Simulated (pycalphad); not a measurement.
All values are pycalphad results on the COST 507 light-alloy database (1999) (1 atm), not direct measurements. These are 1990s assessments: newer ones move some temperatures and phases. Amounts are mole fractions of atoms. Diffusion is slow at the low end, where real alloys seldom reach equilibrium.

Problem. Give the equilibrium state of Al-0.56Li-1.68Cu (at.%) at 127 °C.

Solution. fcc, fraction 0.948, with 0.14 Li, <0.01 Cu at.%; ALCULI_TB, fraction 0.052, with 8.0 Li, 32.0 Cu at.%; ALCULI_T1, fraction 0.001, with 25.0 Li, 25.0 Cu at.%.

Problem. Give the equilibrium state of Al-0.56Li-1.68Cu (at.%) at 402 °C.

Solution. fcc, fraction 0.968, with 0.58 Li, 0.66 Cu at.%; ALCU_THETA, fraction 0.032, with no Li, 32.8 Cu at.%.

Database names, with the compositions (at.%) that they take in these runs: ALCU_THETA: Al 67 Cu 32; ALCULI_TB: Al 60 Cu 32 Li 8; ALCULI_T1: Al 50 Li 25 Cu 25. An entry "none" or "no" means that the model of the phase leaves that element out.
